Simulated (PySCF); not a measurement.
Gas-phase reaction: 2 BHF₂ = BF + 2 H + BF₃

Energies from PySCF (xtb for GFN2), thermal terms from the rigid-rotor harmonic-oscillator model, ideal gas at 1 bar. The comparison is the NASA 1993 polynomial table, which mixes measured and estimated data. † marks an energy on the PBE0/def2-TZVP geometry and frequencies; other levels use their own. 6-31G* has spherical d functions here. Open shells (unrestricted): H (multiplicity 2); the rest are closed-shell singlets. GFN2 has no spin-polarisation term. The harmonic model lacks anharmonicity and excited electronic states, which grow with temperature; levels with a mode under 35 cm⁻¹ are left out. The table's entry may be an old estimate for BHF₂, BF (not checked at source).

log10 K (1 bar standard state):

```tsv
T (K)	table	GFN2-xTB	HF/6-31G*	HF/def2-TZVP†	M06-2X/def2-TZVP†
500	-57.7	-81.8	-47.6	-47.2	-59.1
600	-46.2	-66.3	-37.8	-37.5	-47.4
1000	-23.1	-35.2	-18.0	-17.9	-23.8
1200	-17.2	-27.4	-13.0	-12.9	-17.9
1400	-13.1	-21.8	-9.5	-9.4	-13.6
```
Ten kJ in ΔG° is worth 1.04 decades in K at 500 K and 0.37 at 1400 K.
